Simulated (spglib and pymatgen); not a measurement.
Simulated powder pattern, Co Kα, λ = 1.79026 Å (kinematic, ideal powder, no thermal factors, no anomalous dispersion; the 14 strongest lines at most, above 1 %, up to 2θ = 90°):

```json
[
 {"2θ (°)": "43.38", "I/Imax (%)": "100"},
 {"2θ (°)": "50.52", "I/Imax (%)": "42"},
 {"2θ (°)": "74.24", "I/Imax (%)": "30"}
]
```

Problem. To which candidate does the pattern belong?
A. VH2, Fm-3m (No. 225), a = b = c = 4.1952 Å, α = β = γ = 90.00°
B. LiH, Fm-3m (No. 225), a = b = c = 4.0172 Å, α = β = γ = 90.00°
C. VO2, Pnnm (No. 58), a = 4.4787 Å, b = 4.5295 Å, c = 3.0375 Å, α = β = γ = 90.00°
D. VSi2, P6₄22 (No. 181), a = b = 4.5363 Å, c = 6.3125 Å, α = β = 90.00°, γ = 120.00°

Solution. A, VH2, Fm-3m (No. 225), a = b = c = 4.1952 Å, α = β = γ = 90.00°

Other candidates: VO2, DFT-relaxed, Materials Project mp-547074; LiH, DFT-relaxed, Materials Project mp-23703; VSi2, DFT-relaxed, Materials Project mp-11190.

Structure: Materials Project mp-24728, relaxed with DFT. Analysis: spglib and pymatgen, 0.01 Å.
